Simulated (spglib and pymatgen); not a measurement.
The cell below is in an arbitrary setting: basis, origin, orientation and order of atoms are not standard.

```xyz
40
Lattice="6.9036 6.9036 4.5794 0.0000 0.0000 9.1588 6.9036 -6.9036 4.5794" Properties=species:S:1:pos:R:3 pbc="T T T"
In     4.9332    -0.3648     4.8327
In     5.1762     2.7639     8.5228
In    10.0212    -0.5650    15.2921
In     4.9332    -3.9961     4.8327
In     3.1175     0.0674     9.3700
In     4.7330     4.7232     6.1333
In     8.0619    -4.2391     8.5228
In     5.3654    -2.1804     9.3700
In     7.9625    -4.1397    13.1022
In    11.9804    -0.1218     8.5228
In     8.2055     2.9075     9.4122
In    12.0799    -0.2212    13.1022
In     5.0768     2.6645     3.9434
In     8.0619    -0.1218     8.5228
In    10.0212     2.4754    13.9494
In     8.4057    -2.1804    10.7127
In     7.7734     4.7232    13.9494
In     1.3019    -0.3648     4.8327
In     7.9625    -0.2212    13.1022
In     3.1175     3.1077    10.7127
Pd    10.0212     1.7546     7.6115
Pd     3.1175     0.7881     3.0321
Pd     0.8987     0.0384     7.6738
Pd    10.0212    -2.1804    13.0152
Pd     5.3364    -4.3993     7.6738
Pd     7.8024     2.5044    12.2532
Pd     7.0526     4.7232     7.6115
Pd     6.0861    -2.1804    12.1909
Pd    10.0212    -2.1804     8.4358
Pd     5.3364     0.0384     7.6738
Tb     5.9066     0.6086    10.8116
Tb     5.9066    -4.9695    10.8116
Tb    10.0212     0.8627    10.9334
Tb     6.9781    -2.1804     6.3540
Tb     3.1175    -2.1804     2.7070
Tb     7.2321     1.9341     6.2322
Tb     6.1607     4.7232    10.9334
Tb     7.2321    -6.2950     6.2322
Tb     3.1175    -2.1804     7.0208
Tb     3.1175     1.6801     6.3540
```

**Question.** Determine the space group and list the independent atoms.

**Answer.** Tetragonal, point group 4mm, Pearson symbol tI80; the primitive cell holds 40 atoms. Sites, in one of the equivalent choices of origin:

Space group I4mm (No. 107); a = b = 13.8073 Å, c = 9.1588 Å, α = β = γ = 90.00°

| atom | site | symmetry | x | y | z |
|---|---|---|---|---|---|
| Tb | 2a | 4mm | 0.0000 | 0.0000 | 0.5273 |
| Tb | 2a | 4mm | 0.0000 | 0.0000 | 0.9983 |
| Tb | 8d | .m. | 0.2204 | 0.5000 | 0.1001 |
| Tb | 8c | ..m | 0.2020 | 0.2020 | 0.1134 |
| In | 16e | 1 | 0.1491 | 0.3581 | 0.3633 |
| In | 8d | .m. | 0.0000 | 0.1628 | 0.2708 |
| In | 8c | ..m | 0.3685 | 0.3685 | 0.2662 |
| In | 8d | .m. | 0.0000 | 0.3830 | 0.1242 |
| Pd | 8d | .m. | 0.0000 | 0.2150 | 0.9628 |
| Pd | 8c | ..m | 0.1607 | 0.1607 | 0.4560 |
| Pd | 4b | 2mm. | 0.0000 | 0.5000 | 0.3728 |

Coordinates from mp-1208470 of the Materials Project (computed, not measured). (spglib and pymatgen; tolerance 0.01 Å.)
